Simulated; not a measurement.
Unnamed-code run on Bi₂Se₃ (R3m, 5 atoms in the cell): self-consistent single point.

Level of theory: PBE, harder PAW files (source: dft) (plane waves; the unnamed code).

The change in words: lattice scaled by 0.98; basis.ecutwfc: 420 eV → 320 eV; hamiltonian.pseudopotentials: {kind: paw} (the program's default PAW files) → {kind: paw, source: dft}. Reference geometry:
```yaml
crystal:
  lattice:
    - [9.66929, -2.08035, 0.00000]
    - [9.66929, 2.08035, 0.00000]
    - [9.22170, 0.00000, 3.57537]
  atoms:
    - { symbol: Bi, position: [0.40274, 0.40274, 0.40274] }
    - { symbol: Bi, position: [0.59900, 0.59900, 0.59900] }
    - { symbol: Se, position: [0.00000, 0.00000, 0.00000] }
    - { symbol: Se, position: [0.21200, 0.21200, 0.21200] }
    - { symbol: Se, position: [0.78800, 0.78800, 0.78800] }
```

Reference input (self-consistent single point, DFT, PBE, plane waves, default PAW files): basis.ecutwfc = 420 eV; kpoints.mp_grid.grid = 4 4 4; hamiltonian.xc = pbe; hamiltonian.pseudopotentials = {kind: paw} (the program's default PAW files); scf.occupations.method = fermi_dirac; scf.occupations.width = 0.02 eV. This run's input differs from it in these lines:

Input for the unnamed code:
```diff
@@ -2,5 +2,5 @@
   lattice:
-    - [9.669288, -2.080350, 0.000000]
-    - [9.669288, 2.080350, 0.000000]
-    - [9.221700, 0.000000, 3.575365]
+    - [9.475902, -2.038743, 0.000000]
+    - [9.475902, 2.038743, 0.000000]
+    - [9.037266, 0.000000, 3.503858]
   atoms:
@@ -12,3 +12,3 @@
 basis:
-  ecutwfc: 420.0
+  ecutwfc: 320.0
 kpoints:
@@ -17,3 +17,3 @@
   xc: pbe
-  pseudopotentials: { kind: paw }
+  pseudopotentials: { kind: paw, source: dft }
 scf:
```

The program printed (abridged):

```
SCF iter   1: F=—  HF=-48547.694923 eV  |F-HF|=—  |Δ(HF+E_count)|=         —  Δρ=3.86e-2  dr2=8.84e0  ethr=3.10e-3  ⟨swp⟩=5.8  Hψ=2440  notcnv=0
all-band conjugate gradients solve this SCF's bands
preconditioner: auto → Resta (q_TF=auto, 2.567 Å⁻¹)
SCF iter   2: F=—  HF=-48545.764435 eV  |F-HF|=—  |Δ(HF+E_count)|=    1.93e0  Δρ=2.32e-2  dr2=1.98e0  ethr=3.10e-3  ⟨swp⟩=3.2  Hψ=1541  notcnv=0  defer=37
   [... lines left out ...]
SCF iter   7: F=—  HF=-48545.478398 eV  |F-HF|=—  |Δ(HF+E_count)|=   1.22e-4  Δρ=8.67e-5  dr2=2.87e-5  ethr=1.69e-7  ⟨swp⟩=2.0  Hψ=1151  notcnv=0  defer=33
SCF iter   8: F=—  HF=-48545.478424 eV  |F-HF|=—  |Δ(HF+E_count)|=   2.51e-5  Δρ=3.18e-5  dr2=4.23e-6  ethr=3.06e-8  ⟨swp⟩=2.0  Hψ=1152  notcnv=0  defer=33
SCF iter   9: F=—  HF=-48545.478425 eV  |F-HF|=—  |Δ(HF+E_count)|=   1.14e-6  Δρ=1.32e-5  dr2=3.33e-7  ethr=4.50e-9  ⟨swp⟩=2.0  Hψ=835  notcnv=0  defer=33
SCF iter  10: F=-48545.478425 eV  HF=-48545.478425 eV  |F-HF|=2.31e-8  |Δ(HF+E_count)|=   5.97e-7  Δρ=3.85e-6  dr2=3.54e-8  ethr=1.06e-10  ⟨swp⟩=10.9  Hψ=2978  notcnv=0
SCF 1 converged in 10 iterations: F = -48545.478425 eV  dr2 = 3.54e-8
Free energy (F): -48545.478425 eV
Internal energy: -48545.478414 eV  (E = F + TS)
E sigma→0 (E₀):  -48545.478420 eV
Entropy (-TS):   -0.000011 eV (-0.002 meV/atom)
Fermi energy:    11.051079 eV
--- Forces (eV/Å), atoms counted from 1 ---
  atom   1  Bi    -0.90474356    -0.00000000    -0.11326178
  atom   2  Bi     0.57583407     0.00000000     0.07208672
  atom   3  Se     0.09419013     0.00000000     0.01179134
  atom   4  Se    -0.63327655    -0.00000000    -0.07927775
  atom   5  Se     0.86797293     0.00000000     0.10865859
--- Stress (GPa, compression-positive) ---
        5.855341      -0.000000      -0.013192
       -0.000000       5.960716       0.000000
       -0.013192       0.000000       5.959065
  P = ⅓ Tr σ = 5.9250 GPa (59.250 kbar)
  The stress holds the Pulay correction. Without it, at fixed plane waves, as pw.x and ABINIT print it: P = -70.0352 GPa
```

The run converged in 10 iterations. Against the reference run the pressure goes from 1.89 to 5.93 GPa, the largest force goes from 0.673 to 0.912 eV/Å and the gap on the mesh goes from 0.303 to 0.270 eV.

The starting cell has typed, rounded lattice constants, without a prior relaxation at this level. Its lattice was rescaled by up to half a per cent. One atom was moved a little off its site on purpose. For this run, on top of that: lattice scaled by 0.98. Spin-orbit coupling is off. The unnamed code's pressure includes its estimate of the finite-basis (Pulay) stress. Without the estimate this run gives -70.04 GPa. The cutoff lies below the one recommended for these files.
